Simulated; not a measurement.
Gas-phase reaction in SMILES: ClC(=C)Cl + 2 C (CH4) → C=C (C2H4) [ethene] + 2 ClC (CH3Cl) [chloromethane]

Property: bond separation energy (enthalpy at 298 K), in kcal/mol. Conventions: six Cartesian d functions in 6-31G* and its kin unless marked 5d; spin-orbit terms left out; LANL2DZ with its own core potentials from Na on; non-relativistic; 6-311+G** with 5d, 6d on Na to Ar; frozen cores in correlated levels. First-principles rows: single points at B3LYP-D3(BJ) geometries, with unscaled harmonic terms from B3LYP/6-31G* at its own minima. The Hartree-Fock reference of C=C(Cl)Cl is unstable towards a lower, spin-broken solution.

Measured values: Active Thermochemical Tables 1.112 (ions: stationary electron), as tabulated in the package chemicals; CRC Handbook, as tabulated in the package chemicals; they hold spin-orbit and core effects, anharmonicity. 

Value to compare with, the measured value: 8.0 kcal/mol.

```
level          program  bond separation energy (enthalpy at 298 K) (kcal/mol)  error
-------------  -------  -----------------------------------------------------  -----
MP2/STO-3G     unnamed                                                    7.4   -0.6
MP2/3-21G      unnamed                                                    3.1   -4.9
MP2/LANL2DZ    unnamed                                                    2.2   -5.8
MP2/6-31G*     unnamed                                                    9.7    1.7
MP2/6-311+G**  unnamed                                                   10.2    2.2
```

Among the 5 habitual levels, MP2/LANL2DZ lies farthest from the measured value (-5.8 kcal/mol) and MP2/STO-3G nearest (-0.6); 2 of 5 lie above it, and their mean absolute error is 3.0 kcal/mol, the median 2.2. One case shows no general order.

The sets are all those run for this method; left out are runs that failed, that the program found above a lower state of the same kind, or whose <S^2> lies over 0.5 above the pure value.
